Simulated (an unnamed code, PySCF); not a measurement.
Ligand exchange on a metal centre used in film growth or etching (Zr Cl-OH). All species are isolated molecules in the gas phase. One relaxed conformer stands for each flexible species; it need not be the lowest.

Quantity: redistribution energy (mixed species minus the weighted end members), in kJ/mol.

Level 1: frozen-core CCSD(T)/def2-TZVPP // PBE-D3(BJ)/def2-SVP (unnamed code)
Level 2: PBE-D3(BJ)/def2-TZVP // PBE-D3(BJ)/def2-SVP (PySCF)
Level 3: frozen-core MP2/def2-TZVPP // PBE-D3(BJ)/def2-SVP (unnamed code)
Level 4: frozen-core MP2/6-31G* (LANL2DZ on Zr) // PBE-D3(BJ)/def2-SVP (PySCF)

| species | level 1 | level 2 | level 3 | level 4 |
|---|---|---|---|---|
| 1 of 4 Cl replaced by OH: [Zr(Cl)3(OH)] | -14.66 | -13.34 | -13.57 | -18.88 |
| 2 of 4 Cl replaced by OH: [Zr(Cl)2(OH)2] | -20.86 | -19.26 | -19.49 | -28.59 |
| 3 of 4 Cl replaced by OH: [Zr(Cl)(OH)3] | -16.37 | -15.27 | -15.39 | -23.61 |
